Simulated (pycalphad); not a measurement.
An equivalent pycalphad script:

```python
from pycalphad import Database, equilibrium, calculate, variables as v
import numpy as np
db = Database('COST507.tdb')
comps = ['AL', 'ZN', 'CU', 'VA']
phases = ['ALCU_DELTA', 'ALCU_EPSILON', 'ALCU_ETA', 'ALCU_PRIME', 'ALCU_THETA', 'ALCU_ZETA', 'BCC_B2', 'CUZN_GAMMA', 'FCC_A1', 'GAMMA_D83', 'GAMMA_H', 'HCP_A3', 'HCP_ZN', 'LIQUID']
eq = equilibrium(db, comps, phases, {v.X('ZN'): 0.0142, v.X('CU'): 0.0094, v.T: np.arange(1100, 349, -25), v.P: 101325, v.N: 1}, output=['HM', 'SM'])
```

All values are pycalphad results on the COST 507 light-alloy database (1999) (1 atm), not direct measurements. The database dates from 1999; later assessments differ in places, in temperatures and in the compounds included. Not assessed as a whole: an extrapolation from subsystems, which can miss ternary compounds. Phase fractions are per mole of atoms. Diffusion is slow at the low end, where real alloys seldom reach equilibrium.

Results at three of the temperatures:

```
T = 1075.00 K, P = 101325 Pa, N = 1 mol of atoms
G = -49914 J/mol, H = 33123 J/mol, S = 77.24 J/(mol K)  (SER reference)
chemical potentials (J/mol): Al -48498, Zn -96560, Cu -126501
phase             fraction      x(Al)      x(Zn)      x(Cu)
LIQUID              1.0000     0.9764     0.0142     0.0094
```

```
T = 800.00 K, P = 101325 Pa, N = 1 mol of atoms
G = -31180 J/mol, H = 13873 J/mol, S = 56.32 J/(mol K)  (SER reference)
chemical potentials (J/mol): Al -30324, Zn -57822, Cu -79892
phase             fraction      x(Al)      x(Zn)      x(Cu)
FCC_A1              1.0000     0.9764     0.0142     0.0094
```

```
T = 600.00 K, P = 101325 Pa, N = 1 mol of atoms
G = -20751 J/mol, H = 7795 J/mol, S = 47.58 J/(mol K)  (SER reference)
chemical potentials (J/mol): Al -20074, Zn -37233, Cu -66096
phase             fraction      x(Al)      x(Zn)      x(Cu)
FCC_A1              0.9803     0.9826     0.0145     0.0030
ALCU_THETA          0.0197     0.6694       none     0.3306
```

Changes of the phase set, refined by bisection:

```csv
T (K),phases above,phases below
922.1,liquid,fcc + liquid
866.7,fcc + liquid,fcc
709.0,fcc,ALCU_THETA + fcc
357.4,ALCU_THETA + fcc,ALCU_THETA + fcc + hcp (Zn)
```

Database names, with the compositions (at.%) that they take in these runs: ALCU_THETA: Al 67 Cu 33. FCC_A1 is fcc. An entry "none" or "no" means that the model of the phase leaves that element out.
